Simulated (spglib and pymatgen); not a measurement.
**Tm$_{5}$Zr$_{3}$(Ni$_{4}$As$_{3}$)$_{4}$ in P-62m**

```cif
data_As12Ni16Tm5Zr3
_chemical_formula_sum 'Tm5 Zr3 Ni16 As12'
_space_group_name_H-M_alt 'P-62m'
_space_group_IT_number 189
_space_group_name_Hall 'P -6 -2'
_cell_length_a 12.72133
_cell_length_b 12.72133
_cell_length_c 3.88591
_cell_angle_alpha 90.000
_cell_angle_beta 90.000
_cell_angle_gamma 120.000
loop_
_atom_site_label
_atom_site_type_symbol
_atom_site_symmetry_multiplicity
_atom_site_Wyckoff_symbol
_atom_site_fract_x
_atom_site_fract_y
_atom_site_fract_z
_atom_site_occupancy
Tm1 Tm 3 g 0.81870 0.81870 0.50000 1
Tm2 Tm 2 c 0.33333 0.66667 0.00000 1
Zr1 Zr 3 f 0.00000 0.56190 0.00000 1
Ni1 Ni 3 g 0.27630 0.27630 0.50000 1
Ni2 Ni 6 j 0.19180 0.37400 0.00000 1
Ni3 Ni 6 k 0.12130 0.48150 0.50000 1
Ni4 Ni 1 a 0.00000 0.00000 0.00000 1
As1 As 3 f 0.17720 0.17720 0.00000 1
As2 As 6 k 0.30800 0.48100 0.50000 1
As3 As 3 f 0.00000 0.35370 0.00000 1
```

Task: Do the factor-group analysis of the Γ-point phonons.

Result: Point group -6m2, 36 atoms in the primitive cell, 108 modes. Γ = 11A1' + 11A2' + 25E' + 4A1'' + 10A2'' + 11E''. Acoustic: E' + A2''. IR active: 24E' + 9A2''. Raman active: 11A1' + 24E' + 11E''. Silent: 11A2' + 4A1''. (Labels as in phonopy's character tables, standard setting.)

The structure is the DFT-relaxed one (GGA, GGA+U or r2SCAN) of Materials Project entry mp-1195749. Analysis: spglib and pymatgen, 0.01 Å.
